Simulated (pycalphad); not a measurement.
Source of the numbers: pycalphad with the COST 507 light-alloy database (1999); pressure 1 atm. The database dates from 1999; later assessments differ in places, in temperatures and in the compounds included. Kinetics are ignored, which matters at the lower temperatures.

Molar enthalpy of Al-60.19Zr (wt.%) in equilibrium (SER reference):

```tsv
T (K)	H (kJ/mol)	phases
2350	52.03	liquid
2200	46.79	liquid
2050	41.55	liquid
1975	38.95	liquid
1900	27.78	liquid + AL2ZR
1825	3.67	AL2ZR + AL3ZR
1750	1.10	AL2ZR + AL3ZR
1600	-3.99	AL2ZR + AL3ZR
1450	-9.02	AL2ZR + AL3ZR
1300	-13.99	AL2ZR + AL3ZR
1150	-18.91	AL2ZR + AL3ZR
1000	-23.81	AL2ZR + AL3ZR
850	-28.73	AL2ZR + AL3ZR
700	-33.32	AL2ZR + AL3ZR
550	-37.63	AL2ZR + AL3ZR
```

Cooling from 1975 K to 1825 K, across the freezing range, releases 35.3 kJ/mol, or 753 J/g. The slope is 35 J/(mol K) in the liquid and 34 J/(mol K) just below the solidus, where it includes any heat of precipitation. Liquidus 1903 K, solidus 1888 K. Changes were sought between steps of 75 K, so a narrower field can be missed.

Database names, with the compositions (at.%) that they take in these runs: AL2ZR: Al 67 Zr 33; AL3ZR: Al 75 Zr 25.
